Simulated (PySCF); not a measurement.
Gas-phase reaction: CH₃CHF₂ + 2 CF₃ → 4 CHF₂

Method: PySCF energies plus ideal-gas RRHO corrections (1 bar). † marks an energy on the PBE0/def2-TZVP geometry and frequencies; other levels use their own. CCSD(T) freezes the core. 6-31G* has spherical d functions here. Open shells (unrestricted): CF₃ (multiplicity 2), CHF₂ (multiplicity 2); the rest are closed-shell singlets. B3LYP is the form with VWN-RPA correlation. CHF₂: computed as isolated molecules; such fragments, hydroxides, amides, oligomers or adducts are transient or little studied in the gas. CCSD(T) isn't extrapolated to the basis-set limit; its ΔH°(298 K) is 475.1 kJ in def2-SVP and 460.8 kJ in def2-TZVPP. The harmonic model lacks anharmonicity and excited electronic states, which grow with temperature; levels with a mode under 35 cm⁻¹ are left out. Internal rotation in CH₃CHF₂ is treated as a harmonic vibration of one conformer, which makes the entropy rough.

```csv
level,"ΔE electronic, kJ","ΔH°(298 K), kJ","ΔS°(298 K), J/K","ΔG°(2000 K), kJ"
B3LYP/6-31G*,480,464,214,50
BLYP/def2-TZVP†,420,404,214,-8
CCSD(T)/def2-TZVPP†,477,461,214,48
M06-2X/def2-TZVP†,477,462,214,49
LDA/def2-TZVP†,533,517,214,105
ωB97M-V/def2-TZVP†,482,466,214,54
```
ΔH° is lowest at BLYP/def2-TZVP† and highest at LDA/def2-TZVP†. No reference value is set beside these.
